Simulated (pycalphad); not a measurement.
All values are pycalphad results on the COST 507 light-alloy database (1999) (1 atm), not direct measurements. The database dates from 1999; later assessments differ in places, in temperatures and in the compounds included. Kinetics are ignored, which matters at the lower temperatures.

**Question.** How does the equilibrium phase assembly of Ti-38.86Al (wt.%) change on cooling from 2600 K to 500 K?

**Answer.** 
```
T (K)      phases above     phases below
------  ---------------  ---------------
1754.6           LIQUID  HCP_A3 + LIQUID
1716.7  HCP_A3 + LIQUID    ALTI + HCP_A3
1681.7    ALTI + HCP_A3             ALTI
```
Changes were sought between steps of 75 K, so a narrower field can be missed.

Database names, with the compositions (at.%) that they take in these runs: ALTI: Al 53 Ti 46. HCP_A3 is hcp.
